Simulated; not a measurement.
The structure below was handed to an optimiser as a first guess. [Al(Me)F2]+ (intended: bonds 1 Al–C, 2 Al–F, 3 C–H), torsions set: F6-Al1-C2-H3 = -60 deg.

```xyz
7

Al     0.8171     0.6360     0.0269
C     -0.7361    -0.5765    -0.0214
H     -1.5681    -0.1767     0.5584
H     -0.4752    -1.5531     0.3844
H     -1.0985    -0.7127    -1.0402
F      0.7679     2.1904    -0.5234
F      2.2929     0.1927     0.6152
```
Charge +1, spin multiplicity 2.

The numbers are results of PBE0/def2-TZVP, unrestricted, not measurements.

After 9 energy evaluations the energy has fallen by 1.06 eV and the intended bonds are there. The end point (Cs): very flat minimum (lowest mode 8i cm⁻¹; its symmetry is not resolved). The set torsions now read -60°.

Final geometry:
```xyz
7

Al     0.9379     0.7330     0.0284
C     -0.8028    -0.6397    -0.0203
H     -1.4406    -0.0099     0.6051
H     -0.3340    -1.5221     0.4147
H     -0.9400    -0.5857    -1.1032
F      0.4282     2.1178    -0.5975
F      2.1513    -0.0933     0.6727
```

At the end point <S²> = 0.75. Bonds are judged by distance (1.2 times the sum of covalent radii, 1.32 for bridging hydrogen, 1.5 where pieces are held stiffly; atoms across a flat four-ring of two O, N, S or halogen bridges, and doubly bridged s-block atoms, are not joined).
